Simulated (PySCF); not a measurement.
disilene (H4Si2), SMILES [SiH2]=[SiH2]. Atoms are numbered in the order given.

```xyz
6

Si    -1.0774    -0.0670     0.0000
Si     1.0774     0.0670     0.0000
H     -1.8219     0.2774     1.2299
H     -1.8219     0.2774    -1.2299
H      1.8219    -0.2774    -1.2299
H      1.8219    -0.2774     1.2299
```

Coordinates come from a B3LYP-D3(BJ)/def2-TZVP optimisation.

Level of theory: B3LYP/pcJ-1 in PySCF.

Isotropic couplings with Fermi-contact, spin-dipole and both spin-orbit terms, one fixed conformer, no vibrational averaging. Isotopes: 1H, 29Si.

```csv
pair,bonds apart,J (Hz)
Si1–Si2,1,(withheld)
Si1–H3,1,(withheld)
Si1–H4,1,(withheld)
Si2–H5,1,(withheld)
Si2–H6,1,(withheld)
Si1–H5,2,-5.7
Si1–H6,2,-5.7
Si2–H3,2,-5.7
Si2–H4,2,-5.7
H3–H4,2,19.4
H5–H6,2,19.4
H3–H5,3,15.7
H3–H6,3,-2.4
H4–H5,3,-2.4
H4–H6,3,15.7
```

Q: What belongs in the gaps? (An estimate is asked for; the answer gives what the named calculation found.)

A: 
- Si1–Si2, J (Hz): 197.1
- Si1–H3, J (Hz): -238.7
- Si1–H4, J (Hz): -238.7
- Si2–H5, J (Hz): -238.6
- Si2–H6, J (Hz): -238.7
